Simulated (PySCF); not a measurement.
Gas-phase reaction: 2 SiCl + 3 F₂ → SiCl₂F₂ + SiF₄

Method: PySCF energies plus ideal-gas RRHO corrections (1 bar). † marks an energy on the PBE0/def2-TZVP geometry and frequencies. CCSD(T) freezes the core. Open shells (unrestricted): SiCl (multiplicity 2); the rest are closed-shell singlets. Spin-orbit splitting is ignored; it lowers the true energy and changes the entropy of SiCl. CCSD(T) isn't extrapolated to the basis-set limit.

| level | ΔH°(298 K), kJ |
|---|---|
| BLYP/def2-TZVP† | [?] |
| CCSD(T)/def2-TZVPP† | -2999 |
| HF/def2-TZVP† | -3100 |
| r2SCAN/def2-TZVP† | -3007 |
| LDA/def2-TZVP† | -3021 |
| ωB97M-V/def2-TZVP† | [?] |
| ωB97X-V/def2-TZVP† | [?] |

Question: What belongs in the gaps?

Answer: 
- BLYP/def2-TZVP†, ΔH°(298 K), kJ: -2786
- ωB97M-V/def2-TZVP†, ΔH°(298 K), kJ: -3003
- ωB97X-V/def2-TZVP†, ΔH°(298 K), kJ: -3002
